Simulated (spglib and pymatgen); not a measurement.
```cif
data_Fe4Gd2Si4
_chemical_formula_sum 'Gd2 Fe4 Si4'
_space_group_name_H-M_alt 'I4/mmm'
_space_group_IT_number 139
_space_group_name_Hall '-I 4 2'
_cell_length_a 3.90086
_cell_length_b 3.90086
_cell_length_c 9.89909
_cell_angle_alpha 90.000
_cell_angle_beta 90.000
_cell_angle_gamma 90.000
loop_
_atom_site_label
_atom_site_type_symbol
_atom_site_symmetry_multiplicity
_atom_site_Wyckoff_symbol
_atom_site_fract_x
_atom_site_fract_y
_atom_site_fract_z
_atom_site_occupancy
Gd1 Gd 2 a 0.00000 0.00000 0.00000 1
Fe1 Fe 4 d 0.00000 0.50000 0.25000 1
Si1 Si 4 e 0.00000 0.00000 0.36974 1
```

Task: Describe the stacking of atomic layers parallel to (100) and the surface mesh of an ideal cut.

Result: Surface mesh 3.901 Å × 9.899 Å, angle 90.0°, area 38.61 Å². The stacking repeats (up to a lateral shift) every 1.950 Å. Layers (atoms within 0.1 Å grouped), per mesh:

| layer | height (Å) | atoms | gap to next (Å) |
|---|---|---|---|
| 1 | 0.00 | Fe2 Gd Si2 | 1.95 |

Structure: Materials Project mp-542986, relaxed with DFT. By spglib and pymatgen, symprec 0.01 Å.
